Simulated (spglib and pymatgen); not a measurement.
# BiBrO: a form to analyse

This cell was written in a non-standard basis with a shifted origin.

```yaml
crystal:
  lattice:
    - [-7.39498, -5.51469, 0.89158]
    - [5.63796, 3.63320, 7.50557]
    - [-0.03518, 2.33404, -3.15893]
  atoms:
    - { symbol: Bi, position: [0.74075, 0.12957, 0.02554] }
    - { symbol: Bi, position: [0.53787, 0.62957, 0.82266] }
    - { symbol: Br, position: [0.05460, 0.62957, 0.33939] }
    - { symbol: Br, position: [0.22402, 0.12957, 0.50881] }
    - { symbol: O, position: [0.38931, 0.62957, 0.17410] }
    - { symbol: O, position: [0.88931, 0.12957, 0.67410] }
```

### Question
Find the space group, the conventional cell and the occupied Wyckoff positions.

### Answer
Tetragonal, point group 4/mmm, Pearson symbol tP6; the primitive cell holds 6 atoms. Sites, in one of the equivalent choices of origin:

Space group P4/nmm, origin choice 1 (No. 129); a = b = 3.928 Å, c = 8.394 Å, α = β = γ = 90.00°

```csv
atom,site,symmetry,x,y,z
Bi,2c,4mm,0.5000,0.0000,0.1486
Br,2c,4mm,0.0000,0.5000,0.3347
O,2a,-4m2,0.0000,0.0000,0.0000
```

Coordinates from mp-23072 of the Materials Project (computed, not measured). Worked out with spglib and pymatgen to 0.01 Å.
